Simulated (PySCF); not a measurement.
Gas-phase reaction: H2Se + H2 + 2 CH ⇌ Se(CH3)2

Computed with PySCF (xtb for GFN2) and rigid-rotor harmonic-oscillator thermochemistry at 1 bar. † marks an energy on the PBE0/def2-TZVP geometry and frequencies; other levels use their own. Open shells (unrestricted): CH (multiplicity 2); the rest are closed-shell singlets. GFN2 has no spin-polarisation term. Spin-orbit splitting is ignored; it lowers the true energy and changes the entropy of CH. B3LYP is the form with VWN-RPA correlation. Se: all electrons, no relativistic terms. Warning, spin contamination: CH (B3LYP/def2-TZVP†, BLYP/def2-TZVP†, PBE/def2-SVP, PBE0/def2-QZVP†, PBE0/def2-SVP†, PBE0/def2-TZVP, r2SCAN/def2-TZVP†, LDA/def2-TZVP†, ωB97M-V/def2-TZVP†).

| level | ΔH°(298 K), kJ |
|---|---|
| B3LYP/def2-TZVP† | -1187 |
| BLYP/def2-TZVP† | ? |
| GFN2-xTB | -1426 |
| PBE/def2-SVP | -1298 |
| PBE0/def2-QZVP† | -1259 |
| PBE0/def2-SVP† | ? |
| PBE0/def2-TZVP | ? |
| r2SCAN/def2-TZVP† | ? |
| LDA/def2-TZVP† | -1453 |
| ωB97M-V/def2-TZVP† | -1224 |

**Question.** Complete the blanks.

**Answer.** 
- BLYP/def2-TZVP†, ΔH°(298 K), kJ: -1167
- PBE0/def2-SVP†, ΔH°(298 K), kJ: -1283
- PBE0/def2-TZVP, ΔH°(298 K), kJ: -1260
- r2SCAN/def2-TZVP†, ΔH°(298 K), kJ: -1240
